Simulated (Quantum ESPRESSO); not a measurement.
# LiMgH3: field gradients at the nuclei

```
CELL_PARAMETERS angstrom
      2.46256     1.42176     4.41492
     -2.46256     1.42176     4.41492
      0.00000    -2.84351     4.41492
ATOMIC_POSITIONS crystal
  Li 0.28924 0.28924 0.28924
  Li 0.78924 0.78924 0.78924
  Mg 0.99832 0.99832 0.99832
  Mg 0.49832 0.49832 0.49832
  H  0.10185 0.70122 0.38917
  H  0.38917 0.10185 0.70122
  H  0.70122 0.38917 0.10185
  H  0.88917 0.20122 0.60185
  H  0.20122 0.60185 0.88917
  H  0.60185 0.88917 0.20122
```
The cell comes from the Materials Project (a computed structure). It is LiMgH3 in R3c; whether this form has been observed was not checked. Stability against distortions was not tested.

Computed: field gradients by a PBE PAW density (pw.x of a modified build of Quantum ESPRESSO, JTH datasets) with the all-electron reconstruction of Petrilli and co-workers, 30 Ha, k-mesh 6×6×6 through Γ.

```csv
site,site symmetry,Vzz (10²¹ V/m²),η_Q,∣C_Q∣ (MHz)
"Li (atoms 1, 2)",3,under 0.2,–,under 0.19 (⁷Li)
"Mg (atoms 3, 4)",3,0.36,0.00,1.72 (²⁵Mg)
"H (atoms 5, 6, 7, 8, 9, 10)",1,0.42,0.56,0.029 (²H)
```

Quadrupole moments taken as inputs (sizes, barn, from the tables of PySCF and pymatgen): ⁷Li 0.0401, ²⁵Mg 0.199, ²H 0.00286.

Principal values are ordered |Vxx| ≤ |Vyy| ≤ |Vzz|, η = (Vxx − Vyy)/Vzz, and C_Q = eQVzz/h is given by its size. Cores are frozen. Against all-electron runs on small test molecules, this scheme's |Vzz| missed by −3 to +1 % on H. Mg had no test against all-electron runs.
